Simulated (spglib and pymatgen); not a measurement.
## RbGa$_{3}$S$_{5}$: one structure

The cell below is in an arbitrary setting: basis, origin, orientation and order of atoms are not standard.

```
RbGa3S5
1.0
    4.78050     0.00000    10.08831
    9.58126   -12.76818   -10.08831
    2.40038     0.00000   -10.08831
Ga Rb S
12 4 20
Cartesian
 10.74560  -9.92918  -5.17339
  7.59372  -3.82982   0.84530
 13.06147 -12.53133 -11.29699
  9.54541  -6.14724  -0.12923
  5.32451  -0.55861  -4.44198
 12.61279 -10.21391  -2.18321
  4.68040  -3.54509  -6.25284
  6.63210  -5.86251  -7.22737
  4.12432  -2.74963   0.60217
 10.10150  -6.94270  -6.98424
 11.30169  -9.13372 -12.02839
 11.19429 -12.24660 -14.28717
  8.09198  -6.29407 -12.25538
  8.53421  -3.39825  -4.21500
 14.07267  -9.78234  -7.21122
 12.13478 -12.67816 -19.34746
  6.73102  -3.53870  -7.32623
  4.76635  -3.82215 -10.57366
  6.50603  -6.99505  -9.13607
  4.80990  -0.17939   4.46599
  3.66767  -0.55222   0.87960
  7.49479  -6.15362   0.94416
 15.11209 -12.53771 -12.37039
  6.01009  -3.12884  -0.57816
  9.45946  -5.87017   4.19159
 12.48672  -9.08137  -4.09192
  8.21572  -6.56348  -5.80391
 13.06003 -10.20624 -10.94087
  9.35796  -6.93631  -2.21751
 13.14742 -12.25426 -15.61781
 11.09536  -9.92279 -14.18830
  9.41591  -9.51293 -10.84806
  1.73909  -0.61096  -2.29015
  7.71978  -2.69728   2.75401
 10.55815  -9.14010  -7.26167
  4.86786  -2.75601  -4.16456
```

Question: Determine the space group and list the independent atoms.

Answer: Monoclinic, point group 2/m, Pearson symbol mP36; the primitive cell holds 36 atoms. Sites, in one of the equivalent choices of origin:

Space group P2₁/c (No. 14); a = 7.1809 Å, b = 12.7682 Å, c = 10.3699 Å, α = γ = 90.00°, β = 103.38°

```csv
atom,site,symmetry,x,y,z
Rb,4e,1,0.1640,0.3866,0.3985
Ga,4e,1,0.2007,0.0796,0.4001
Ga,4e,1,0.5598,0.3981,0.1965
Ga,4e,1,0.2905,0.6642,0.1240
S,4e,1,0.2815,0.3317,0.0893
S,4e,1,0.8098,0.3976,0.0901
S,4e,1,0.3449,0.8363,0.0965
S,4e,1,0.4286,0.0802,0.2682
S,4e,1,0.0670,0.6345,0.2410
```

Coordinates from mp-558706 of the Materials Project (computed, not measured). Analysis: spglib and pymatgen, 0.01 Å.
